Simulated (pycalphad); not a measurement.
# Effect of Al content in Sn-Al

Source of the numbers: pycalphad with the COST 507 light-alloy database (1999); pressure 1 atm. The database dates from 1999; later assessments differ in places, in temperatures and in the compounds included. Amounts are mole fractions of atoms.

Task: One of these alloys has its liquidus at 508 K, its solidus at 502 K, and holds bct (Sn) 0.98, fcc 0.02 at 360 K. Which?
(A) Sn-0.9988Al (wt.%)
(B) Sn-2.065Al (wt.%)
(C) Sn-0.6576Al (wt.%)
(D) Sn-1.345Al (wt.%)
(E) Sn-0.4899Al (wt.%)

Result: E, Sn-0.4899Al (wt.%). The others: Sn-0.6576Al (wt.%), liquidus 532, solidus 502; Sn-0.9988Al (wt.%), liquidus 568, solidus 502; Sn-1.345Al (wt.%), liquidus 596, solidus 502; Sn-2.065Al (wt.%), liquidus 638, solidus 502
